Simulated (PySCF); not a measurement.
Gas-phase reaction: CH2CHF + 4 F ⇌ HF + CH2FCF3

Energies from PySCF (xtb for GFN2), thermal terms from the rigid-rotor harmonic-oscillator model, ideal gas at 1 bar. † marks an energy on the PBE0/def2-TZVP geometry and frequencies; other levels use their own. Open shells (unrestricted): F (multiplicity 2); the rest are closed-shell singlets. GFN2 has no spin-polarisation term. Spin-orbit splitting is ignored; it lowers the true energy and changes the entropy of F.

ωB97M-V/def2-TZVP† gives ΔH°(298 K) = -1353 kJ.

What do ωB97X-V/def2-TZVP†, GFN2-xTB, PBE0/def2-SVP† give?

ωB97X-V/def2-TZVP†: -1357 kJ; GFN2-xTB: -1229 kJ; PBE0/def2-SVP†: -1360 kJ. For scale, ΔH°(298 K) is -1353 kJ at this level, -1357 kJ at ωB97X-V/def2-TZVP†, and runs from -1728 to -820 kJ over the 20 levels computed.
